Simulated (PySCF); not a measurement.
Gas-phase reaction: PbCl4 + 2 F → PbF2 + 2 Cl2

Method: PySCF energies (xtb for GFN2) plus ideal-gas RRHO corrections (1 bar). 'Table' is the NASA 1993 thermochemical table (part measured, part estimated). The levels and the table disagree on Pb(II) against Pb(IV) halides; the missing spin-orbit coupling or old entries may matter. † marks an energy on the PBE0/def2-TZVP geometry and frequencies; other levels use their own. MP2 and CCSD(T) freeze the core. Open shells (unrestricted): F (multiplicity 2, electronic degeneracy 6); the rest are closed-shell singlets. GFN2 has no spin-polarisation term. Spin-orbit splitting is ignored; it lowers the true energy and changes the entropy of F. Pb: scalar-relativistic def2 core potential, no spin-orbit coupling. For this reaction the table lies outside the span of B3LYP, CCSD(T), M06-2X, MP2, PBE0, r2SCAN, ωB97M-V, ωB97X-V in their largest bases here; which side is off was not settled. MP2 isn't extrapolated to the basis-set limit; its ΔH°(298 K) is -221.5 kJ in def2-SVP and -333.4 kJ in def2-TZVPP. CCSD(T) isn't extrapolated to the basis-set limit; its ΔH°(298 K) is -204.3 kJ in def2-SVP and -289.4 kJ in def2-TZVPP. The harmonic model lacks anharmonicity and excited electronic states, which grow with temperature; levels with a mode under 35 cm⁻¹ are left out. Soft modes under 120 cm⁻¹ make the harmonic entropy rough for PbCl4. The table's entry may be an old estimate for PbCl4, PbF2 (not checked at source).

| level | ΔH°(298 K), kJ | minus table | ΔG°(1200 K), kJ |
|---|---|---|---|
| table | -41.5 | - | -71.8 |
| CCSD(T)/def2-TZVPP† | -289.4 | -247.9 | -312.2 |
| GFN2-xTB | -487.5 | -446.0 | -485.2 |
| MP2/def2-SVP† | -221.5 | -180.0 | -244.3 |
| MP2/def2-TZVPP† | -333.4 | -291.9 | -356.2 |
| r2SCAN/def2-TZVP† | -304.0 | -262.5 | -326.8 |
| ωB97M-V/def2-TZVP† | -314.7 | -273.2 | -337.4 |
